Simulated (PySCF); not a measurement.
Gas-phase reaction: GaCl + GaCl₃ ⇌ 2 GaCl₂

Computed with PySCF and rigid-rotor harmonic-oscillator thermochemistry at 1 bar. † marks an energy on the PBE0/def2-TZVP geometry and frequencies; other levels use their own. 6-31G* has spherical d functions here. Open shells (unrestricted): GaCl₂ (multiplicity 2); the rest are closed-shell singlets. B3LYP is the form with VWN-RPA correlation. Ga: all electrons, no relativistic terms. GaCl₂: computed as isolated molecules; such fragments, hydroxides, amides, oligomers or adducts are transient or little studied in the gas. The harmonic model lacks anharmonicity and excited electronic states, which grow with temperature; levels with a mode under 35 cm⁻¹ are left out. Soft modes under 120 cm⁻¹ make the harmonic entropy rough for GaCl₂.

```
level               ΔE electronic, kJ  ΔH°(298 K), kJ  ΔS°(298 K), J/K  ΔG°(600 K), kJ
------------------  -----------------  --------------  ---------------  --------------
B3LYP/def2-TZVP†                  192             190               39             167
HF/6-31G*                         144             142               38             120
HF/def2-TZVP†                     144             142               39             119
PBE/def2-SVP                      182             181               40             157
PBE0/def2-QZVP†                   184             182               39             159
PBE0/def2-SVP†                    186             184               39             161
PBE0/def2-TZVP                    184             182               39             159
ωB97X-V/def2-TZVP†                206             204               39             181
```
ΔH° is lowest at HF/6-31G* and highest at ωB97X-V/def2-TZVP†. No reference value is set beside these.
